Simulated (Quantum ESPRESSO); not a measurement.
Band energies of Ba2NCl at +2 % isotropic strain

```
CELL_PARAMETERS angstrom
      2.06341     1.19131     7.68631
     -2.06341     1.19131     7.68631
      0.00000    -2.38263     7.68631
ATOMIC_POSITIONS crystal
  N  0.50000 0.50000 0.50000
  Cl 0.00000 0.00000 0.00000
  Ba 0.23051 0.23051 0.23051
  Ba 0.76949 0.76949 0.76949
```

PBEsol (Quantum ESPRESSO, PseudoDojo norm-conserving, 84 Ry, without SOC); path ΓLB1,BZΓX,QFP1Z,LP; energies in eV from the valence-band maximum.

| k (1/Å) | point | band 12 | band 13 | band 14 | band 15 | band 16 | band 17 | band 18 | band 19 |
|---|---|---|---|---|---|---|---|---|---|
| 0.00 | Γ | -3.66 | -3.66 | -1.18 | -0.62 | -0.62 | 1.63 | 2.77 | 3.33 |
| 0.22 |  | -3.82 | -3.69 | -1.04 | -0.72 | -0.57 | 2.14 | 2.63 | 3.11 |
| 0.56 |  | -4.31 | -3.80 | -0.89 | -0.41 | -0.27 | 1.79 | 3.18 | 3.39 |
| 0.89 | L | -4.29 | -3.86 | -0.97 | -0.36 | -0.11 | 1.57 | 2.89 | 3.91 |
| 1.22 |  | -4.33 | -4.15 | -0.53 | -0.26 | -0.15 | 2.29 | 3.14 | 3.57 |
| 1.45 | B1 | -4.33 | -4.28 | -0.38 | -0.35 | -0.16 | 2.74 | 2.76 | 3.46 |
| 1.45 | B | -4.33 | -4.28 | -0.38 | -0.35 | -0.16 | 2.74 | 2.76 | 3.46 |
| 1.77 |  | -4.32 | -3.96 | -0.58 | -0.53 | -0.25 | 1.99 | 2.43 | 3.85 |
| 2.09 |  | -3.97 | -3.73 | -1.01 | -0.57 | -0.51 | 2.11 | 2.90 | 3.19 |
| 2.41 | Z | -3.65 | -3.65 | -1.44 | -0.69 | -0.69 | 2.61 | 2.82 | 3.40 |
| 2.82 | Γ | -3.66 | -3.66 | -1.18 | -0.62 | -0.62 | 1.63 | 2.77 | 3.33 |
| 3.03 |  | -3.80 | -3.69 | -1.05 | -0.73 | -0.57 | 2.11 | 2.71 | 3.03 |
| 3.34 |  | -4.29 | -3.85 | -0.65 | -0.62 | -0.31 | 2.17 | 3.01 | 3.29 |
| 3.65 |  | -4.36 | -4.15 | -0.38 | -0.36 | -0.12 | 2.65 | 2.68 | 3.48 |
| 3.86 | X | -4.32 | -4.31 | -0.38 | -0.33 | -0.16 | 2.72 | 2.91 | 3.31 |
| 3.86 | Q | -4.32 | -4.31 | -0.38 | -0.33 | -0.16 | 2.72 | 2.91 | 3.31 |
| 4.22 |  | -4.33 | -3.93 | -0.69 | -0.30 | -0.01 | 1.19 | 3.52 | 3.87 |
| 4.34 | F | -4.34 | -3.89 | -0.73 | -0.27 | 0.00 | 1.06 | 3.52 | 3.93 |
| 4.34 | P1 | -4.33 | -3.88 | -0.78 | -0.29 | -0.04 | 1.15 | 3.53 | 3.76 |
| 4.43 |  | -4.33 | -3.88 | -0.77 | -0.29 | -0.10 | 1.15 | 3.42 | 3.86 |
| 4.68 |  | -4.28 | -3.80 | -0.80 | -0.39 | -0.37 | 1.52 | 3.02 | 3.70 |
| 4.93 |  | -3.86 | -3.70 | -1.14 | -0.59 | -0.59 | 2.21 | 3.08 | 3.17 |
| 5.18 | Z | -3.65 | -3.65 | -1.44 | -0.69 | -0.69 | 2.61 | 2.82 | 3.40 |
| 5.18 | L | -4.29 | -3.86 | -0.97 | -0.36 | -0.11 | 1.57 | 2.89 | 3.91 |
| 5.46 | P | -4.33 | -3.88 | -0.78 | -0.29 | -0.04 | 1.15 | 3.53 | 3.76 |

The PBEsol gap is direct, 1.06 eV at F.

Geometry strained from the cell relaxed with PBEsol, atoms relaxed again.

The structure is a Materials Project entry; no match was found in the copy of COD used, and its stability was not checked.
